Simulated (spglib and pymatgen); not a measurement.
Pm₃Ge: cubic, a = 4.7611 Å, b = 4.7611 Å, c = 4.7611 Å, α = 90.00°, β = 90.00°, γ = 90.00°.

Compute d for (3 3 -1) and (2 -2 1) and their interplanar angle.

d(3 3 -1) = 1.092 Å, d(2 -2 1) = 1.587 Å, angle between normals 94.4°; both lie in the zone [1 -5 -12].

Give the spacings of the planes (2 -1 1) and (321) and the angle between them.

d(2 -1 1) = 1.944 Å, d(321) = 1.272 Å, angle between normals 56.9°; both lie in the zone [-3 1 7].

Compute d for (102) and (3 1 -2) and their interplanar angle.

d(102) = 2.129 Å, d(3 1 -2) = 1.272 Å, angle between normals 96.9°; both lie in the zone [-2 8 1].

Coordinates from mp-862731 of the Materials Project (computed, not measured). (spglib and pymatgen; tolerance 0.01 Å.)
